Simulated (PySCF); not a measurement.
Gas-phase reaction: 3 SiO + 6 H₂O ⇌ (H₂SiO)₃ + 3 H₂O₂

Computed with PySCF and rigid-rotor harmonic-oscillator thermochemistry at 1 bar. S°(298 K) at PBE0/def2-TZVP differs from the NASA 1993 table for H₂O₂ (-8 J/mol/K); whether the harmonic model or the table's entry is off was not settled. † marks an energy on the PBE0/def2-TZVP geometry and frequencies; other levels use their own. MP2 freezes the core. 6-31G* has spherical d functions here. All species are closed-shell singlets. B3LYP is the form with VWN-RPA correlation. No R ln 2 is added for the mirror-image form of H₂O₂. (H₂SiO)₃: computed as isolated molecules; such fragments, hydroxides, amides, oligomers or adducts are transient or little studied in the gas. MP2 isn't extrapolated to the basis-set limit; its ΔH°(298 K) is 154.0 kJ in def2-SVP and 174.5 kJ in def2-TZVPP. The harmonic model lacks anharmonicity and excited electronic states, which grow with temperature; levels with a mode under 35 cm⁻¹ are left out. Internal rotation in H₂O₂ is treated as a harmonic vibration of one conformer, which makes the entropy rough. Soft modes under 120 cm⁻¹ make the harmonic entropy rough for (H₂SiO)₃.

| level | ΔE electronic, kJ | ΔH°(298 K), kJ | ΔS°(298 K), J/K | ΔG°(1000 K), kJ |
|---|---|---|---|---|
| B3LYP/def2-TZVP† | 106 | 106 | -735 | 836 |
| BLYP/def2-TZVP† | 179 | 179 | -735 | 909 |
| HF/6-31G* | -40 | -33 | -743 | 709 |
| M06-2X/def2-TZVP† | 30 | 30 | -735 | 760 |
| MP2/def2-SVP† | 154 | 154 | -735 | 884 |
| PBE/def2-SVP | 0 | -2 | -722 | 711 |
| PBE0/def2-SVP† | -32 | -32 | -735 | 698 |
| PBE0/def2-TZVP | 28 | 28 | -735 | 758 |
| r2SCAN/def2-TZVP† | -3 | -3 | -735 | 727 |
| ωB97M-V/def2-TZVP† | 69 | 69 | -735 | 799 |
ΔH° is lowest at HF/6-31G* and highest at BLYP/def2-TZVP†. No reference value is set beside these.
